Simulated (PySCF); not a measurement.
Gas-phase reaction: 3 AlH2Cl + 4 C2H3 (vinyl) = 2 AlH(CH3)2 + AlCl3 + 2 C2H2 (acetylene)

Method: PySCF energies plus ideal-gas RRHO corrections (1 bar). † marks an energy on the PBE0/def2-TZVP geometry and frequencies; other levels use their own. 6-31G* has spherical d functions here. Open shells (unrestricted): C2H3 (vinyl) (multiplicity 2); the rest are closed-shell singlets. B3LYP is the form with VWN-RPA correlation. AlH2Cl, AlH(CH3)2: computed as isolated molecules; such fragments, hydroxides, amides, oligomers or adducts are transient or little studied in the gas.

PBE/def2-SVP gives ΔH°(298 K) = -897 kJ.

### Question
What do PBE0/def2-TZVP, BLYP/def2-TZVP†, B3LYP/6-31G* give?

### Answer
PBE0/def2-TZVP: -906 kJ; BLYP/def2-TZVP†: -850 kJ; B3LYP/6-31G*: -862 kJ. For scale, ΔH°(298 K) is -897 kJ at this level, -959 kJ at ωB97M-V/def2-TZVP†, and runs from -1037 to -850 kJ over the 13 levels computed († marks an energy on the PBE0/def2-TZVP geometry).
